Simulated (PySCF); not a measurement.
Gas-phase reaction: 2 CH3 + 2 HCHO (formaldehyde) ⇌ 2 CH3OH + C2H2 (acetylene)

Energies from PySCF, thermal terms from the rigid-rotor harmonic-oscillator model, ideal gas at 1 bar. 'Table' is the NASA 1993 thermochemical table (part measured, part estimated). † marks an energy on the PBE0/def2-TZVP geometry and frequencies. Open shells (unrestricted): CH3 (multiplicity 2); the rest are closed-shell singlets. B3LYP is the form with VWN-RPA correlation.

PBE/def2-TZVP† gives ΔH°(298 K) = -214.7 kJ.

Problem. What does B3LYP/def2-TZVP† give, and where does the table lie?

Solution. B3LYP/def2-TZVP†: -199.8 kJ. Table: -250.3 kJ.
